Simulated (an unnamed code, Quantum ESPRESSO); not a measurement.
# Band offsets of the CuCl/ZnS(110) superlattice, 5 + 5 layers, a = 5.326 Å, part 6 of 8

Wanted: the band alignment of the CuCl/ZnS(110) superlattice, 5 + 5 layers, a = 5.326 Å.

Quantum ESPRESSO 7.5; plane-wave DFT, LDA, GBRV ultrasoft pseudopotentials; cross-check by the unnamed code with PAW datasets.

So far. Step 6 (Planar and running averages of bulk CuCl): In a crystal the running mean should be flat; that of average.x keeps a ripple of 0.35 eV. The line-up therefore uses an exact Fourier window on the same potential. Step 10 (Planar and running averages of bulk ZnS): In a crystal the running mean should be flat; that of average.x keeps a ripple of 0.25 eV. The line-up therefore uses an exact Fourier window on the same potential.

## Step 11: SCF with pw.x of the superlattice

The superlattice gives the step of the mean potential between the two crystals; (110) layers are neutral, so no field builds up.

System of this step: CuCl/ZnS(110) superlattice, 5 + 5 layers, a = 5.326 Å. The cell holds 20 atoms: 5 Cu, 5 Cl, 5 Zn and 5 S. Its edges and angles: a = 5.326 Å, b = 3.766 Å, c = 18.830 Å, α = 90.0°, β = 90.0°, γ = 90.0°. Regions: CuCl, 10 atoms (5 Cu and 5 Cl); ZnS, 10 atoms (5 Zn and 5 S). The structure's axis is c.

Contents of ab.in:

```
&control
  prefix = 'ab'
  outdir = './out'
  pseudo_dir = './pseudo'
  calculation = 'scf'
  tprnfor = .true.
/
&system
  ibrav = 0
  nat = 20
  ntyp = 4
  ecutwfc = 40
  ecutrho = 200
  occupations = 'smearing'
  smearing = 'fd'
  degauss = 0.002
/
&electrons
  conv_thr = 1e-07
  mixing_beta = 0.5
  electron_maxstep = 120
/
ATOMIC_SPECIES
  Cu  63.5460  cu_lda_v1.2.uspp.F.UPF
  Cl  35.4500  cl_lda_v1.4.uspp.F.UPF
  Zn  65.3800  zn_lda_v1.uspp.F.UPF
  S   32.0600  s_lda_v1.4.uspp.F.UPF
CELL_PARAMETERS angstrom
  5.32600000000000 0.00000000000000 0.00000000000000
  0.00000000000000 3.76605071660000 0.00000000000000
  0.00000000000000 0.00000000000000 18.83025358300000
ATOMIC_POSITIONS crystal
  Cu  0.000000000000 0.000000000000 0.000000000000
  Cl  0.250000000000 0.500000000000 0.000000000000
  Cu  0.500000000000 0.500000000000 0.100000000000
  Cl  0.750000000000 0.000000000000 0.100000000000
  Cu  0.000000000000 0.000000000000 0.200000000000
  Cl  0.250000000000 0.500000000000 0.200000000000
  Cu  0.500000000000 0.500000000000 0.300000000000
  Cl  0.750000000000 0.000000000000 0.300000000000
  Cu  0.000000000000 0.000000000000 0.400000000000
  Cl  0.250000000000 0.500000000000 0.400000000000
  Zn  0.500000000000 0.500000000000 0.500000000000
  S   0.750000000000 0.000000000000 0.500000000000
  Zn  0.000000000000 0.000000000000 0.600000000000
  S   0.250000000000 0.500000000000 0.600000000000
  Zn  0.500000000000 0.500000000000 0.700000000000
  S   0.750000000000 0.000000000000 0.700000000000
  Zn  0.000000000000 0.000000000000 0.800000000000
  S   0.250000000000 0.500000000000 0.800000000000
  Zn  0.500000000000 0.500000000000 0.900000000000
  S   0.750000000000 0.000000000000 0.900000000000
K_POINTS automatic
  6 8 1 0 0 0
```

Started as:

```console
$ OMP_NUM_THREADS=1 mpirun -n 4 pw.x -nk 2 -in ab.in > ab.out
```

Log:

```text
[banner, memory and clock lines left out]
Program PWSCF v.7.5 starts

          URL

     Message from routine setup:
     using ibrav=0 with symmetry is DISCOURAGED, use correct ibrav instead

     bravais-lattice index     =            0
     lattice parameter (alat)  =      10.0647  a.u.
     unit-cell volume          =    2548.8255 (a.u.)^3
     number of atoms/cell      =           20
     number of atomic types    =            4
     number of electrons       =       260.00
     number of Kohn-Sham states=          156
     kinetic-energy cutoff     =      40.0000  Ry
     charge density cutoff     =     200.0000  Ry
     scf convergence threshold =      1.0E-07
     mixing beta               =       0.5000
     number of iterations used =            8  plain     mixing
     Exchange-correlation=  SLA  PZ   NOGX NOGC
                           (   1   1   0   0   0   0   0)

     celldm(1)=  10.064681  celldm(2)=   0.000000  celldm(3)=   0.000000
     celldm(4)=   0.000000  celldm(5)=   0.000000  celldm(6)=   0.000000

     crystal axes: (cart. coord. in units of alat)
               a(1) = (   1.000000   0.000000   0.000000 )
               a(2) = (   0.000000   0.707107   0.000000 )
               a(3) = (   0.000000   0.000000   3.535534 )

     reciprocal axes: (cart. coord. in units 2 pi/alat)
               b(1) = (  1.000000  0.000000  0.000000 )
               b(2) = (  0.000000  1.414214  0.000000 )
               b(3) = (  0.000000  0.000000  0.282843 )

     PseudoPot. # 1 for Cu read from file:
     ./pseudo/cu_lda_v1.2.uspp.F.UPF
     Pseudo is Ultrasoft + core correction, Zval = 19.0
     Generated by new atomic code, or converted to UPF format
     Using radial grid of  867 points,  6 beta functions with:
                l(1) =   0
                l(2) =   0
                l(3) =   1
                l(4) =   1
                l(5) =   2
                l(6) =   2
     Q(r) pseudized with  8 coefficients,  rinner =    1.150   1.150   1.150
                                                       1.150   1.150

     PseudoPot. # 2 for Cl read from file:
     ./pseudo/cl_lda_v1.4.uspp.F.UPF
     Pseudo is Ultrasoft + core correction, Zval =  7.0
     Generated by new atomic code, or converted to UPF format
     Using radial grid of  909 points,  6 beta functions with:
                l(1) =   0
                l(2) =   0
                l(3) =   1
                l(4) =   1
                l(5) =   2
                l(6) =   2
     Q(r) pseudized with  8 coefficients,  rinner =    1.300   1.300   1.300
                                                       1.300   1.300

     PseudoPot. # 3 for Zn read from file:
     ./pseudo/zn_lda_v1.uspp.F.UPF
     Pseudo is Ultrasoft, Zval = 20.0
     Generated by new atomic code, or converted to UPF format
     Using radial grid of  943 points,  6 beta functions with:
                l(1) =   0
                l(2) =   0
                l(3) =   1
                l(4) =   1
                l(5) =   2
                l(6) =   2
     Q(r) pseudized with  8 coefficients,  rinner =    1.100   1.100   1.100
                                                       1.100   1.100

     PseudoPot. # 4 for S  read from file:
     ./pseudo/s_lda_v1.4.uspp.F.UPF
     Pseudo is Ultrasoft + core correction, Zval =  6.0
     Generated by new atomic code, or converted to UPF format
     Using radial grid of  907 points,  6 beta functions with:
                l(1) =   0
                l(2) =   0
                l(3) =   1
                l(4) =   1
                l(5) =   2
                l(6) =   2
     Q(r) pseudized with  8 coefficients,  rinner =    1.300   1.300   1.300
                                                       1.300   1.300

     atomic species   valence    mass     pseudopotential
     Cu               19.00    63.54600     Cu( 1.00)
     Cl                7.00    35.45000     Cl( 1.00)
     Zn               20.00    65.38000     Zn( 1.00)
     S                 6.00    32.06000     S ( 1.00)

      2 Sym. Ops. (no inversion) found

   Cartesian axes

     site n.     atom                  positions (alat units)
         1        Cu     tau(   1) = (   0.0000000   0.0000000   0.0000000  )
         2        Cl     tau(   2) = (   0.2500000   0.3535534   0.0000000  )
         3        Cu     tau(   3) = (   0.5000000   0.3535534   0.3535534  )
         4        Cl     tau(   4) = (   0.7500000   0.0000000   0.3535534  )
         5        Cu     tau(   5) = (   0.0000000   0.0000000   0.7071068  )
         6        Cl     tau(   6) = (   0.2500000   0.3535534   0.7071068  )
         7        Cu     tau(   7) = (   0.5000000   0.3535534   1.0606602  )
         8        Cl     tau(   8) = (   0.7500000   0.0000000   1.0606602  )
         9        Cu     tau(   9) = (   0.0000000   0.0000000   1.4142136  )
        10        Cl     tau(  10) = (   0.2500000   0.3535534   1.4142136  )
        11        Zn     tau(  11) = (   0.5000000   0.3535534   1.7677670  )
        12        S      tau(  12) = (   0.7500000   0.0000000   1.7677670  )
        13        Zn     tau(  13) = (   0.0000000   0.0000000   2.1213203  )
        14        S      tau(  14) = (   0.2500000   0.3535534   2.1213203  )
        15        Zn     tau(  15) = (   0.5000000   0.3535534   2.4748737  )
        16        S      tau(  16) = (   0.7500000   0.0000000   2.4748737  )
        17        Zn     tau(  17) = (   0.0000000   0.0000000   2.8284271  )
        18        S      tau(  18) = (   0.2500000   0.3535534   2.8284271  )
        19        Zn     tau(  19) = (   0.5000000   0.3535534   3.1819805  )
        20        S      tau(  20) = (   0.7500000   0.0000000   3.1819805  )

     number of k points=    20  Fermi-Dirac smearing, width (Ry)=  0.0020
                       cart. coord. in units 2pi/alat
        k(    1) = (   0.0000000   0.0000000   0.0000000), wk =   0.0416667
        k(    2) = (   0.0000000   0.1767767   0.0000000), wk =   0.0833333
        k(    3) = (   0.0000000   0.3535534   0.0000000), wk =   0.0833333
        k(    4) = (   0.0000000   0.5303301   0.0000000), wk =   0.0833333
        k(    5) = (   0.0000000  -0.7071068   0.0000000), wk =   0.0416667
        k(    6) = (   0.1666667   0.0000000   0.0000000), wk =   0.0833333
        k(    7) = (   0.1666667   0.1767767   0.0000000), wk =   0.1666667
        k(    8) = (   0.1666667   0.3535534   0.0000000), wk =   0.1666667
        k(    9) = (   0.1666667   0.5303301   0.0000000), wk =   0.1666667
        k(   10) = (   0.1666667  -0.7071068   0.0000000), wk =   0.0833333
[...]
-5.4267  -5.3425   0.1368   0.1390   0.2700   0.3044   0.3162   0.3436
     0.3503   0.3760   0.3797   0.3892   0.4045   0.4284   0.4440   0.5314
     0.5681   0.6392   0.6574   0.6706   0.7090   0.7921   0.8053   0.8089
     0.8137   0.8326   0.8671   1.0767   1.0898   1.1010   1.2746   1.4733
     1.6198   1.8798   2.2063   2.2653   2.3191   2.3503   2.3728   2.4201
     2.5146   2.5251   2.5357   2.7881   3.2224   3.8214   3.9879   4.6773
     4.9056   5.0375   5.1404   5.2552   5.2636   5.5921   5.6766   5.7326
     5.7926   5.8122   5.8129   5.8367   5.8976   5.9273   5.9365   6.0961
     6.1242   6.1259   6.1595   6.1691   6.1823   6.4293   6.5069   6.6002
     6.7053   6.7054   6.7452   6.8296   6.8976   6.9038   7.0289   7.0318
     7.1114   7.1386  10.5633  10.7025  10.7353  10.8461  10.8528  10.9519
    11.2691  11.4155  11.5333  11.6163  12.0814  12.1321  12.8562  13.0131
    13.0622  13.1389  13.3708  13.3915  13.5873  13.6372  13.8449  13.8664
    13.9653  13.9757  14.2380  14.2605

          k =-0.5000 0.3536 0.0000 ( 10908 PWs)   bands (ev):

  -117.4415-117.4413-117.3648-117.3055-117.3054-102.8389-102.8376-102.8087
  -102.8084-102.7845 -72.1009 -72.1007 -72.0669 -72.0667 -72.0624 -72.0622
   -71.9997 -71.9980 -71.9950 -71.9405 -71.9404 -71.9387 -71.9386 -71.9358
   -71.9356 -60.7315 -60.7302 -60.7283 -60.7270 -60.7232 -60.7219 -60.6969
   -60.6966 -60.6951 -60.6948 -60.6802 -60.6799 -60.6768 -60.6725 -60.6709
    -9.2440  -9.2273  -9.0069  -8.9950  -8.9147  -5.6428  -5.5583  -5.4486
    -5.2906  -5.2130   0.1808   0.1833   0.3142   0.3325   0.3801   0.3825
     0.3921   0.4026   0.4147   0.4233   0.4281   0.4579   0.4595   0.5833
     0.6204   0.6502   0.6527   0.6588   0.7284   0.7823   0.8046   0.8249
     0.8317   0.8475   0.8713   1.1563   1.2041   1.2071   1.4032   1.4051
     1.4352   1.7204   1.9605   2.0262   2.1543   2.2582   2.3211   2.4185
     2.4631   2.5011   2.5268   2.7237   2.7858   3.3165   3.5140   4.1752
     4.1864   4.4140   4.5916   4.9794   4.9880   5.4752   5.6148   5.6452
     5.6861   5.7847   5.8040   5.8189   5.8366   5.8569   5.9176   6.0138
     6.0259   6.0705   6.0770   6.1711   6.1830   6.2735   6.3172   6.4071
     6.5474   6.5556   6.6242   6.6851   6.8229   6.8917   6.9638   7.0077
     7.0778   7.1012  10.5600  10.9297  11.2053  11.4764  11.6054  11.6421
    11.6729  11.7044  11.8743  11.8965  12.8376  12.9110  13.0717  13.0964
    13.1853  13.1936  13.3541  13.4549  13.4597  13.5344  13.7625  13.8321
    13.8847  13.9571  14.3524  14.3707

          k =-0.5000 0.5303 0.0000 ( 10934 PWs)   bands (ev):

  -117.4415-117.4413-117.3648-117.3055-117.3054-102.8389-102.8376-102.8087
  -102.8084-102.7845 -72.1009 -72.1007 -72.0669 -72.0667 -72.0624 -72.0622
   -71.9997 -71.9980 -71.9950 -71.9406 -71.9404 -71.9387 -71.9386 -71.9358
   -71.9356 -60.7315 -60.7302 -60.7283 -60.7270 -60.7233 -60.7220 -60.6969
   -60.6966 -60.6952 -60.6949 -60.6802 -60.6799 -60.6770 -60.6725 -60.6709
    -9.1778  -9.1624  -8.9386  -8.9305  -8.8502  -5.4970  -5.4097  -5.3134
    -5.1445  -5.0745   0.2230   0.2233   0.3352   0.3473   0.3860   0.3967
     0.4104   0.4154   0.4361   0.4606   0.4837   0.5008   0.6187   0.6636
     0.6659   0.7054   0.7112   0.7290   0.7374   0.8026   0.8065   0.8424
     0.8500   0.9324   0.9509   0.9789   1.0425   1.2184   1.2514   1.3903
     1.5368   1.6084   1.7357   1.9284   1.9544   2.0255   2.0466   2.2191
     2.2960   2.3928   2.4848   2.4865   2.5112   3.0142   3.2162   3.7570
     3.8585   4.2235   4.5952   4.5990   4.9542   5.2748   5.2967   5.5657
     5.5941   5.7378   5.7703   5.8303   5.8496   5.8723   5.8744   5.9456
     5.9686   6.0220   6.0368   6.0869   6.1241   6.1778   6.2260   6.3591
     6.4105   6.4452   6.6189   6.6543   6.7449   6.8047   6.8552   6.9295
     6.9642   7.0203  10.1747  10.6029  11.0566  11.3463  11.4938  11.6292
    12.1125  12.2192  12.4068  12.4343  12.7800  12.8477  12.9295  12.9450
    13.1875  13.2127  13.2437  13.2605  13.7036  13.8247  14.0870  14.1256
    14.2192  14.2887  14.3051  14.3702

          k =-0.5000-0.7071 0.0000 ( 10856 PWs)   bands (ev):

  -117.4415-117.4413-117.3648-117.3055-117.3054-102.8389-102.8376-102.8087
  -102.8084-102.7845 -72.1009 -72.1007 -72.0669 -72.0667 -72.0624 -72.0622
   -71.9997 -71.9980 -71.9950 -71.9406 -71.9405 -71.9387 -71.9386 -71.9358
   -71.9356 -60.7314 -60.7302 -60.7283 -60.7270 -60.7234 -60.7221 -60.6969
   -60.6966 -60.6952 -60.6950 -60.6802 -60.6799 -60.6770 -60.6725 -60.6709
    -9.1498  -9.1349  -8.9097  -8.9032  -8.8230  -5.4333  -5.3446  -5.2546
    -5.0807  -5.0141   0.2401   0.2414   0.3450   0.3565   0.3740   0.3818
     0.4157   0.4189   0.4373   0.4592   0.5108   0.5212   0.6225   0.6840
     0.7158   0.7491   0.7677   0.7824   0.7955   0.8067   0.8256   0.8511
     0.9485   0.9655   1.0575   1.0798   1.1023   1.1183   1.1412   1.2402
     1.3262   1.5299   1.5613   1.6233   1.8433   1.8775   1.9033   2.1245
     2.3150   2.3562   2.4442   2.4828   2.5265   2.9251   3.2207   3.7244
     4.0059   4.1708   4.2726   4.6855   4.8272   5.1251   5.2111   5.5053
     5.5763   5.7260   5.7953   5.8084   5.8087   5.8850   5.9131   5.9218
     5.9866   6.0001   6.0161   6.0193   6.0839   6.1152   6.2155   6.2901
     6.4215   6.4648   6.6058   6.6672   6.6960   6.7417   6.7964   6.8414
     6.9280   7.0042   9.9625  10.4151  10.9764  11.2610  11.4510  11.5929
    12.3893  12.4323  12.4818  12.5586  12.6231  12.6964  12.8425  12.9775
    13.0025  13.0933  13.1234  13.2201  13.8634  14.0547  14.1109  14.2219
    14.3014  14.3276  14.4229  14.4448

     the Fermi energy is     7.9756 ev

!    total energy              =   -4611.69702867 Ry
     estimated scf accuracy    <       0.00000008 Ry
     smearing contrib. (-TS)   =      -0.00000000 Ry
     internal energy E=F+TS    =   -4611.69702867 Ry

     The total energy is F=E-TS. E is the sum of the following terms:
     one-electron contribution =   -4157.73804264 Ry
     hartree contribution      =    2163.17123115 Ry
     xc contribution           =    -488.73177185 Ry
     ewald contribution        =   -2128.39844533 Ry

     convergence has been achieved in  42 iterations

     negative rho (up, down):  6.900E-02 0.000E+00

     Forces acting on atoms (cartesian axes, Ry/au):

     atom    1 type  1   force =    -0.01774170    0.00000000   -0.02176783
     atom    2 type  2   force =    -0.00202470    0.00000000    0.02060284
     atom    3 type  1   force =     0.00130952    0.00000000    0.00063879
     atom    4 type  2   force =     0.00134720    0.00000000    0.00512493
     atom    5 type  1   force =    -0.00101009    0.00000000    0.00011766
     atom    6 type  2   force =     0.00067663    0.00000000   -0.00000639
     atom    7 type  1   force =     0.00121932    0.00000000   -0.00048537
     atom    8 type  2   force =     0.00133747    0.00000000   -0.00512862
     atom    9 type  1   force =    -0.01782287    0.00000000    0.02167701
     atom   10 type  2   force =    -0.00202262    0.00000000   -0.02058867
     atom   11 type  3   force =     0.02172833    0.00000000    0.02240810
     atom   12 type  4   force =     0.00237131    0.00000000   -0.02711962
     atom   13 type  3   force =    -0.00362366    0.00000000   -0.00113550
     atom   14 type  4   force =    -0.00460648    0.00000000   -0.00493166
     atom   15 type  3   force =     0.00382813    0.00000000    0.00002474
     atom   16 type  4   force =    -0.00069787    0.00000000   -0.00000384
     atom   17 type  3   force =    -0.00369871    0.00000000    0.00111112
     atom   18 type  4   force =    -0.00460711    0.00000000    0.00493606
     atom   19 type  3   force =     0.02166367    0.00000000   -0.02260468
     atom   20 type  4   force =     0.00237424    0.00000000    0.02713093

     Total force =     0.077892     Total SCF correction =     0.001558

     XML data file, charge density, pseudopotentials, collected wavefunctions

```

This step gave:

* free energy: -62745.3345 eV
* Fermi energy: 7.976 eV

The run needed 42 iterations to bring the estimated error under 1e-07 Ry; the largest force on any atom, held or free, is 0.81 eV/Å.

## Step 12: Potential by pp.x of the superlattice

Contents of ab.pot.in:

```
&inputpp
  prefix = 'ab'
  outdir = './out'
  filplot = 'ab.pot.dat'
  plot_num = 11
/
```

Started as:

```console
$ OMP_NUM_THREADS=1 mpirun -n 4 pp.x -in ab.pot.in > ab.pot.out
```

Log:

```text
[banner, memory and clock lines left out]
Program POST-PROC v.7.5 starts

          URL

     ./out/ab.save/

     IMPORTANT: XC functional enforced from input :
     Exchange-correlation= PZ
                           (   1   1   0   0   0   0   0)
     Any further DFT definition will be discarded
     Please, verify this is what you really want

     negative rho (up, down):  6.900E-02 0.000E+00

     Calling punch_plot, plot_num =  11
     Writing data to file  ab.pot.dat
     Message from routine chdens:
     namelist plot not found or invalid, exiting
```

Electrostatic potential energy in the ca plane at fractional y = 0.000, with atoms of Cu and Cl and S and Zn within 0.2 Å of it. With pseudopotentials it is smooth inside the atoms' cores, unlike the true potential.

Values in eV, 7 rows by 16 columns, each cell a mean:
```
-33 -15 -13 -44 -12 -10 -47 -10 -12 -30 -12 -15 -25 -17 -16 -22
 -2 -79 -19   0 -61 -38   0 -37 -56  -1 -19 -73  -2  -7 -80  -6
  3 -29  -4   3 -22 -12   4 -12 -20   3  -5 -27   2   0 -29   0
  4   2   3   4   3   3   4   3   3   4   3   2   4   4   2   4
  4   4   4   4   4   4   3   4   4   4   4   4   4   4   4   3
 -2   4   1  -4   3   2  -4   3   3  -5   1   3  -3  -1   4   0
-47   2 -14 -63   1  -4 -70  -3   0 -40 -12   2 -32 -21   3 -30
```
Columns run along c (18.8 Å; values clipped at the 3rd and 97th percentile), rows up along a (5.3 Å). Atoms in or near the plane, at fractional coordinates: Cu at (0.00, 0.00), Cl at (0.10, 0.75), Cu at (0.20, 0.00), Cl at (0.30, 0.75), Cu at (0.40, 0.00), S at (0.50, 0.75), Zn at (0.60, 0.00), S at (0.70, 0.75), Zn at (0.80, 0.00), S at (0.90, 0.75).

## Step 13: Planar and running averages of the superlattice

Contents of ab.avg.in:

```
1
ab.pot.dat
1.0
200
3
7.1168044258
```

Started as:

```console
$ OMP_NUM_THREADS=1 average.x < ab.avg.in > ab.avg.out
```

Log:

```text
[banner, memory and clock lines left out]
Program AVERAGE v.7.5 starts

          URL

     Reading header from file  ab.pot.dat
     Reading data from file  ab.pot.dat
     Output written to file avg.dat

[...]
```

Read from the output:

* average.x's running mean in the CuCl layers, on the run's own zero: 2.766 eV
* slope of the running mean in the CuCl layers: -4.26e-4 eV/Å
* mean potential by an exact Fourier window in the CuCl layers, on the run's own zero: 2.766 eV
* average.x's running mean in the ZnS layers, on the run's own zero: 3.500 eV
* slope of the running mean in the ZnS layers: 1.10e-4 eV/Å
* mean potential by an exact Fourier window in the ZnS layers, on the run's own zero: 3.500 eV

Electrostatic potential energy of an electron; zero at the Fermi level; window 3.7661 Å. The potential energy, running mean by z:

| z (Å) | potential energy, running mean (eV) |
| --- | --- |
| 0.0 | -4.87 |
| 0.5 | -5.31 |
| 1.0 | -5.38 |
| 1.5 | -5.19 |
| 2.0 | -5.04 |
| 2.5 | -5.31 |
| 3.0 | -5.34 |
| 3.5 | -5.09 |
| 4.0 | -5.08 |
| 4.5 | -5.34 |
| 5.0 | -5.32 |
| 5.5 | -5.05 |
| 6.0 | -5.17 |
| 6.5 | -5.37 |
| 7.0 | -5.33 |
| 7.5 | -4.91 |
| 8.0 | -4.80 |
| 8.5 | -4.97 |
| 9.0 | -4.86 |
| 9.5 | -4.40 |
| 10.0 | -4.46 |
| 10.5 | -4.57 |
| 11.0 | -4.39 |
| 11.5 | -4.37 |
| 12.0 | -4.56 |
| 12.5 | -4.56 |
| 13.0 | -4.38 |
| 13.5 | -4.42 |
| 14.0 | -4.59 |
| 14.5 | -4.51 |
| 15.0 | -4.34 |
| 15.5 | -4.45 |
| 16.0 | -4.57 |
| 16.5 | -4.39 |
| 17.0 | -4.52 |
| 17.5 | -4.93 |
| 18.0 | -4.95 |
| 18.5 | -4.75 |

(Continued in part 7 of 8.)

[Logs are printed without paths, hosts, clocks, repeated set-up lines and the standing remarks that a program may print on its own settings, such as how far it seeks lower states.]

[Hosts, paths, dates, database ids (printed as entryN), source tags and the programs' standing remarks are cut or masked in the printed files.]

[Maps of the electrostatic potential energy from the unnamed code leave out the sawtooth potential of an applied field or a dipole correction, so their vacuum need not be flat; planar profiles and work functions include it.]
